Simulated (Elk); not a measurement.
A self-consistent single point of TiN (Fm-3m, 2 atoms in the cell) with Elk.

Level of theory: PBE, all-electron FP-LAPW, Elk's shipped species files, APW+lo basis with extra local orbitals (Elk 10.2.4).

The change in words: lattice scaled by 0.98. Reference geometry:
```xyz
2
Lattice="0.0000 2.1200 2.1200 2.1200 0.0000 2.1200 2.1200 2.1200 0.0000" Properties=species:S:1:pos:R:3 pbc="T T T"
Ti     0.0000     0.0000     0.0000
N      2.1200     2.1200     2.1200
```

Reference input (self-consistent single point, DFT, PBE, all-electron FP-LAPW, Elk's shipped species files, APW+lo basis with extra local orbitals): xctype = 20; rgkmax = 8; stype = 3; swidth = 0.00367493 Ha; ngridk = 18 18 18; gmaxvr = 16 1/bohr; nxlo = 2; lorbcnd = true; lmaxi = 2. This run's input differs from it in these lines:

```diff
@@ -31,5 +31,5 @@
 avec
-    0.0000000000    2.1200000000    2.1200000000
-    2.1200000000    0.0000000000    2.1200000000
-    2.1200000000    2.1200000000    0.0000000000
+    0.0000000000    2.0776000000    2.0776000000
+    2.0776000000    0.0000000000    2.0776000000
+    2.0776000000    2.0776000000    0.0000000000
```

Output (repeated stretches shortened):

```
│ Self-consistent loop started │
│ Loop number : 1 │
 total energy                :     -908.952819678
│ Loop number : 2 │
 total energy                :     -909.029495696
RMS change in Kohn-Sham potential (target) :    1.774392694     (  0.1000000000E-05)
Absolute change in total energy (target)   :   0.7667601801E-01 (  0.1000000000E-03)
│ Loop number : 3 │
 total energy                :     -908.975808048
RMS change in Kohn-Sham potential (target) :    1.750615700     (  0.1000000000E-05)
Absolute change in total energy (target)   :   0.3451864367E-01 (  0.1000000000E-03)
│ Loop number : 4 │
   [... lines left out ...]
Absolute change in total energy (target)   :   0.3430612435E-04 (  0.1000000000E-03)
│ Loop number : 15 │
 total energy                :     -908.768692655
RMS change in Kohn-Sham potential (target) :   0.2858464671E-05 (  0.1000000000E-05)
Absolute change in total energy (target)   :   0.8443542549E-04 (  0.1000000000E-03)
│ Loop number : 16 │
 total energy                :     -908.768666512
RMS change in Kohn-Sham potential (target) :   0.7868358905E-06 (  0.1000000000E-05)
Absolute change in total energy (target)   :   0.4725232418E-04 (  0.1000000000E-03)
Convergence targets achieved

│ Loop number : 17 │

Energies :
 Fermi                       :     0.496207810855
 total energy                :     -908.768662920

Density of states at Fermi energy :    21.36785569
 (states/Hartree/unit cell)

Estimated indirect band gap :   0.1690878816E-02
 from k-point     61 to k-point    151
Estimated direct band gap   :   0.3338246886E-02
 at k-point     12

Charges :
 core                        :    12.00000000
 valence                     :    17.00000000
 interstitial                :    2.499642899
 muffin-tins (core leakage)
  species :    1 (Ti)
   atom    1                 :    20.23634000     (  0.4841556489E-08)
  species :    2 (N)
   atom    1                 :    6.264017104     (  0.8096719597E-06)
 total in muffin-tins        :    26.50035710
 total calculated charge     :    29.00557619
 total charge                :    29.00000000
 error                       :   0.5576190370E-02

│ Self-consistent loop stopped │
```

The run converged in 17 iterations. The count includes the last loop, which Elk runs after its targets are met. 

The starting cell has typed, rounded lattice constants, without a prior relaxation at this level. For this run, on top of that: lattice scaled by 0.98. Spin polarisation is off, so a magnetic state, if there is one, cannot be reached. Values depend on the basis (sphere radii, cutoffs, local orbitals), which need not be converged. The log's line on a gap gives a spacing of levels on this mesh, which the program prints for metals too.
